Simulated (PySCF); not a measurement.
## From computed data to an observable: chemical shift, span and skew from a shielding tensor

C2H3ClO2Si, SMILES Cl[SiH]1OC=CO1. Atoms are numbered in the order given.

```xyz
9

Cl     2.0116    -0.4505     0.0000
Si     0.2893     0.6557     0.0000
O     -0.7458     0.2065     1.2459
C     -1.8214    -0.4309     0.6697
C     -1.8214    -0.4309    -0.6697
O     -0.7458     0.2065    -1.2459
H      0.6520     2.0825     0.0000
H     -2.5549    -0.8684     1.3448
H     -2.5549    -0.8684    -1.3448
```

Geometry: PBE0-D3(BJ)/def2-SVP. This is a generated structure with no PubChem entry under its InChIKey; it may be hypothetical.

GIAO shieldings from PBE0/pcSseg-1 run with PySCF, non-relativistic, no solvent. The symmetric part of the tensor of C4 has the principal values -45.9, 76.3, 107.4 ppm. The same nucleus in TMS has σ = 186.3 ppm at this level (PySCF, at its B3LYP-D3(BJ)/def2-TZVP geometry). Without spin–orbit terms, shifts of atoms bonded to Cl or Br come out too high.

Q: Work out the isotropic shielding, the ¹³C shift against TMS, the span and the skew.

A: 
σ(iso) = (σ11 + σ22 + σ33)/3 = 45.9 ppm. δ = σ(ref) − σ(iso) = 186.3 − (45.9) = 140.4 ppm.
Span Ω = σ33 − σ11 = 153.3 ppm. Skew κ = 3(σ(iso) − σ22)/Ω = -0.59. Tumbling in solution averages the tensor to δ; in a static solid the shielding alone would spread this spin-1/2 line over Ω.
